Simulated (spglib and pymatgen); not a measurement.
```cif
data_Al42Au18Ce6
_chemical_formula_sum 'Ce6 Al42 Au18'
_space_group_name_H-M_alt 'R-3c :H'
_space_group_IT_number 167
_space_group_name_Hall '-R 3 2"c'
_cell_length_a 8.16909
_cell_length_b 8.16909
_cell_length_c 21.19263
_cell_angle_alpha 90.000
_cell_angle_beta 90.000
_cell_angle_gamma 120.000
loop_
_atom_site_label
_atom_site_type_symbol
_atom_site_symmetry_multiplicity
_atom_site_Wyckoff_symbol
_atom_site_fract_x
_atom_site_fract_y
_atom_site_fract_z
_atom_site_occupancy
Ce1 Ce 6 b 0.00000 0.00000 0.00000 1
Al1 Al 36 f 0.01105 0.20540 0.13636 1
Al2 Al 6 a 0.00000 0.00000 0.25000 1
Au1 Au 18 e 0.32030 0.32030 0.75000 1
```

### Question
List the strongest reflections for Cu Kα radiation (λ = 1.54184 Å).

### Answer
Simulated powder pattern, Cu Kα, λ = 1.54184 Å (kinematic, ideal powder, no thermal factors, no anomalous dispersion; the 30 strongest lines at most, above 1 %, up to 2θ = 90°):

```csv
2θ (°),d (Å),I/Imax (%),hkl
15.06,5.884,3.6,(0 1 -1 2)
20.95,4.241,4.0,(1 0 -1 4)
21.76,4.085,6.1,(1 1 -2 0)
25.19,3.536,100,(1 1 -2 3)
25.21,3.532,13,(0006)
26.57,3.355,4.7,(2 0 -2 2)
30.38,2.942,2.8,(0 2 -2 4)
33.54,2.672,35,(1 1 -2 6)
33.79,2.653,5.7,(2 1 -3 1)
34.60,2.593,4.4,(1 2 -3 2)
36.21,2.481,6.4,(0 1 -1 8)
37.68,2.387,7.4,(2 1 -3 4)
38.16,2.358,39,(3 0 -3 0)
44.41,2.040,34,(1 1 -2 9)
46.28,1.962,29,(2 2 -4 3)
46.29,1.961,22,(0 3 -3 6)+(3 0 -3 6)
49.54,1.840,4.2,(1 3 -4 4)
51.70,1.768,9.0,(2 2 -4 6)
51.76,1.766,4.6,(0 0 0 12)
59.96,1.543,6.5,(2 2 -4 9)
61.48,1.508,19,(4 1 -5 3)+(1 4 -5 3)
66.05,1.415,11,(1 4 -5 6)+(4 1 -5 6)
66.10,1.414,19,(3 0 -3 12)+(0 3 -3 12)
68.97,1.362,6.0,(3 3 -6 0)
70.53,1.335,6.4,(1 1 -2 15)
73.33,1.291,11,(4 1 -5 9)+(1 4 -5 9)
74.72,1.270,5.2,(3 3 -6 6)
81.66,1.179,5.6,(6 0 -6 0)
83.13,1.162,4.9,(2 2 -4 15)
87.14,1.119,7.0,(2 5 -7 3)+(5 2 -7 3)
```

Coordinates from mp-11031 of the Materials Project (computed, not measured). Worked out with spglib and pymatgen to 0.01 Å.
